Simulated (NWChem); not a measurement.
System: CH₄N₂O₂Si; SMILES [Si@@H](O)(N=C=O)N

```xyz
10

N     -1.2701    -1.8012     0.3665
Si     0.0110    -0.9115    -0.3749
O      1.4780    -1.3202     0.3150
N     -0.0607     0.8034    -0.1422
C     -0.0399     2.0015     0.0123
O     -0.0383     3.1750     0.1648
H     -1.4912    -1.6602     1.3559
H     -2.1208    -1.9789    -0.1729
H     -0.0896    -1.1806    -1.8428
H      1.5848    -2.2816     0.4263
```
Atoms are numbered in this order, from 1.

Results from NWChem. Geometry: optimised at PBE-D3(BJ)/def2-SVP. B3LYP is NWChem's, with the RPA form of VWN correlation.

**Question.** Among these, which level gives the lowest value of “orbital gap (eV)”?
A) B3LYP/aug-cc-pVDZ
B) B3LYP/cc-pVDZ
C) B3LYP/cc-pVTZ

**Answer.** A, B3LYP/aug-cc-pVDZ. Values: B3LYP/aug-cc-pVDZ 7.08; B3LYP/cc-pVTZ 7.88; B3LYP/cc-pVDZ 8.03
